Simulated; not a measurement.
A thermal frame of composition TiAl, cell Ti24Al24, held well above this temperature first [in the run: it was liquid; mean temperature 1866 K (target 1870 K); density 3.33 g/cm³, volume +10 % from the start cell's], from MD with PBE at 1870 K. Level of theory: r2SCAN (plane waves, PAW).

```
Quantity                                           Value
-----------------  -------------------------------------
plane-wave cutoff                                 500 eV
k-points                      one point, (1/4, 1/4, 1/4)
Fermi-Dirac width                               0.161 eV
spin               not polarised; no spin-orbit coupling
```

A check of the k-sampling: on the last frame of the same run a denser mesh moved the PBE forces by 0.034 eV/Å rms, the static pressure by 0.00 GPa and the free energy by -2 meV/atom.

```xyz
48
Lattice="9.6402 0.0000 0.0000 0.0000 9.6402 0.0000 0.0000 0.0000 9.6402" Properties=species:S:1:pos:R:3:forces:R:3 pbc="T T T"
Ti    6.3111    6.5954    8.7078  -0.049   1.932  -0.392
Ti    7.6042   11.0348    4.1265   0.227   0.822  -1.064
Ti    5.5657    6.1716    1.8336   0.254   0.808  -0.929
Ti   -3.8285    3.8214    0.3337  -0.164   1.217  -1.773
Ti   -0.3938    2.7408    9.2212   0.822   0.546   0.785
Ti   12.4550    9.2789    5.0793   0.856  -0.231   0.387
Ti    2.6181   12.6259    9.8694  -1.325  -0.592  -0.253
Ti   12.2479    1.1095    2.6199  -1.076  -0.152  -0.263
Ti    7.1930    4.0160    2.8072   1.102  -0.070  -1.387
Ti    0.6119    8.5210    4.1031  -0.989   0.585  -1.309
Ti    5.0997   11.4905    3.1907   1.753  -1.132   0.215
Ti    1.3371    4.0201    7.1303   0.156   0.162   0.186
Ti    4.1236    3.8347    2.5098  -0.392   2.124  -1.488
Ti    4.5061    8.6043    2.9198   0.158   1.166  -0.212
Ti    5.2188    8.5000    6.4651  -0.328  -0.909  -0.353
Ti   10.1127    7.3834    0.6998  -2.472   3.509  -0.689
Ti    2.4324    6.7734    2.1855   0.107  -0.352   0.481
Ti    0.6270    3.6470    2.2372  -0.352  -0.644   1.425
Ti    8.6785    0.0009    8.7081   0.768  -0.966   0.408
Ti    4.5185    5.9661    6.8761  -0.112  -0.272  -0.910
Ti    7.6192   -0.5655    5.7239   1.539   0.429   2.872
Ti   -0.5952    4.3738    4.9993   0.204  -0.404   0.274
Ti    9.3406    6.3202    7.3216  -0.251   0.893   0.503
Ti    3.0234    3.2926    4.5212  -0.658   0.452   1.634
Al   -0.4697    6.3448    2.9003  -0.458  -1.292   0.514
Al    6.3665    0.8824    8.1175  -0.541   0.585  -0.015
Al    7.0507    5.9900   -4.1445  -0.240   4.307  -1.421
Al    5.2752    1.5408    5.7454  -0.522  -1.553   0.562
Al    1.7438    6.2555    5.4197   0.146  -0.136  -0.502
Al   10.6903    5.2004    0.2775   1.372  -2.328  -2.112
Al    6.1711    3.8326    5.1134  -1.721  -1.428  -0.042
Al   10.2608    1.9124   14.2115   0.574  -0.709   0.118
Al    1.9128    9.4853    9.7005   0.435   0.492   0.899
Al   -0.2576    0.3252    1.6393   0.354   0.452   0.700
Al    1.4848    1.3186    7.7992   0.672   1.861  -0.943
Al    4.1634    6.2141    4.1321   0.439  -0.197   1.149
Al    4.1270   -1.6795    9.6825   0.382   0.223   0.280
Al   -2.5600   -1.4533    3.5000   0.554  -0.792   0.054
Al   -4.8523    1.5914    0.6274  -1.542  -2.366  -0.040
Al    2.1906    7.2389   -1.6411   0.242  -0.571   0.016
Al    8.1655    5.1609    9.6945   0.330   0.416   2.038
Al    7.2966    1.8422    1.0356   0.432  -1.195   0.856
Al   -0.9395    2.0741    6.8156  -0.711  -0.457  -1.304
Al    3.9751    3.3812   -2.4548   0.356  -0.839   0.972
Al    6.7488    8.5751    1.0878   0.296   0.768  -1.512
Al    7.3205    4.6953    7.3816  -0.049  -3.143   1.027
Al   10.3421   -0.7393    6.7392  -0.922  -0.517  -0.833
Al    3.6520    5.3873    9.2033   0.344  -0.501   1.394
```

- free energy on this k-sampling (the code's own zero, frozen cores included): -73068.7 eV
- static pressure (no kinetic part): -2.61 GPa
- rms force component: 1.084 eV/Å
- largest force: 4.54 eV/Å on atom 27
